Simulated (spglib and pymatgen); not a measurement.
This cell was written in a non-standard basis with a shifted origin.

```yaml
crystal:
  lattice:
    - [-1.92115, -2.08074, -6.92638]
    - [-5.30229, -5.05491, 1.61996]
    - [-1.51933, 5.96728, 1.36730]
  atoms:
    - { symbol: Ni, position: [0.64601, 0.72556, 0.82277] }
    - { symbol: Ni, position: [0.81811, 0.14456, 0.67467] }
    - { symbol: Ni, position: [0.24001, 0.48256, 0.87507] }
    - { symbol: Ni, position: [0.89621, 0.48256, 0.81227] }
    - { symbol: Ni, position: [0.49021, 0.72556, 0.10757] }
    - { symbol: Ni, position: [0.88691, 0.29476, 0.11437] }
    - { symbol: Ni, position: [0.14601, 0.56356, 0.24177] }
    - { symbol: Ni, position: [0.56811, 0.38996, 0.79737] }
    - { symbol: Ni, position: [0.39621, 0.80656, 0.47427] }
    - { symbol: Ni, position: [0.24931, 0.29476, 0.38517] }
    - { symbol: Ni, position: [0.74931, 0.99436, 0.23497] }
    - { symbol: Ni, position: [0.99021, 0.56356, 0.52657] }
    - { symbol: Ni, position: [0.06811, 0.89916, 0.55197] }
    - { symbol: Ni, position: [0.38691, 0.99436, 0.96417] }
    - { symbol: Ni, position: [0.31811, 0.14456, 0.67467] }
    - { symbol: Ni, position: [0.74001, 0.80656, 0.53707] }
    - { symbol: Si, position: [0.31811, 0.64456, 0.67467] }
    - { symbol: Si, position: [0.64251, 0.05216, 0.85857] }
    - { symbol: Si, position: [0.49371, 0.05216, 0.39837] }
    - { symbol: Si, position: [0.99371, 0.23696, 0.49077] }
    - { symbol: Si, position: [0.81811, 0.64456, 0.17467] }
    - { symbol: Si, position: [0.14251, 0.23696, 0.95097] }
    - { symbol: Tb, position: [0.56811, 0.40536, 0.30507] }
    - { symbol: Tb, position: [0.06811, 0.88376, 0.04427] }
```

**Question.** Reduce this cell to its standard setting and name the space group.

**Answer.** Monoclinic, point group 2/m, Pearson symbol mS48; the primitive cell holds 24 atoms. Sites, in one of the equivalent choices of origin:

Space group C2/c (No. 15); a = 6.308 Å, b = 13.615 Å, c = 7.483 Å, α = 90.00°, β = 113.69°, γ = 90.00°

| atom | site | symmetry | x | y | z |
|---|---|---|---|---|---|
| Tb | 4e | 2 | 0.0000 | 0.6304 | 0.2500 |
| Si | 8f | 1 | 0.2699 | 0.4538 | 0.1756 |
| Si | 4d | -1 | 0.2500 | 0.2500 | 0.5000 |
| Ni | 8f | 1 | 0.4686 | 0.3310 | 0.0781 |
| Ni | 8f | 1 | 0.1424 | 0.2905 | 0.1721 |
| Ni | 8f | 1 | 0.1354 | 0.4249 | 0.4312 |
| Ni | 4e | 2 | 0.0000 | 0.1227 | 0.2500 |
| Ni | 4a | -1 | 0.0000 | 0.0000 | 0.0000 |

Coordinates from mp-1190542 of the Materials Project (computed, not measured). (spglib and pymatgen; tolerance 0.01 Å.)
